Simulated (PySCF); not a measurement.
Gas-phase reaction: BCl + 2 CCl3 = BCl3 + 2 CCl2

Energies from PySCF (xtb for GFN2), thermal terms from the rigid-rotor harmonic-oscillator model, ideal gas at 1 bar. The comparison is the NASA 1993 polynomial table, which mixes measured and estimated data. After a fit of one offset per element over all species, the range-separated, M06-2X, PBE0/def2-QZVP and CCSD(T)/def2-TZVPP enthalpies, where run, lie to one side of the table for BCl (+35 kJ/mol): a fault of the table's entry, another state or a shared error of the levels is possible; this was not checked at source. † marks an energy on the PBE0/def2-TZVP geometry and frequencies; other levels use their own. Open shells (unrestricted): CCl3 (multiplicity 2); the rest are closed-shell singlets. GFN2 has no spin-polarisation term. B3LYP is the form with VWN-RPA correlation. For this reaction the table lies outside the span of B3LYP, CCSD(T), M06-2X, MP2, PBE0, r2SCAN, ωB97M-V, ωB97X-V in their largest bases here; which side is off was not settled. The harmonic model lacks anharmonicity and excited electronic states, which grow with temperature; levels with a mode under 35 cm⁻¹ are left out. The table's entry may be an old estimate for BCl, CCl3, CCl2 (not checked at source).

```json
[
 {"level": "table", "ΔH°(298 K), kJ": "-226.4", "minus table": "-", "ΔG°(1400 K), kJ": "-242.6"},
 {"level": "B3LYP/def2-TZVP†", "ΔH°(298 K), kJ": "-271.8", "minus table": "-45.4", "ΔG°(1400 K), kJ": "-270.6"},
 {"level": "GFN2-xTB", "ΔH°(298 K), kJ": "-261.0", "minus table": "-34.6", "ΔG°(1400 K), kJ": "-262.8"},
 {"level": "LDA/def2-TZVP†", "ΔH°(298 K), kJ": "-262.6", "minus table": "-36.2", "ΔG°(1400 K), kJ": "-261.5"},
 {"level": "ωB97M-V/def2-TZVP†", "ΔH°(298 K), kJ": "-276.7", "minus table": "-50.3", "ΔG°(1400 K), kJ": "-275.5"},
 {"level": "ωB97X-V/def2-TZVP†", "ΔH°(298 K), kJ": "-256.3", "minus table": "-29.9", "ΔG°(1400 K), kJ": "-255.1"}
]
```
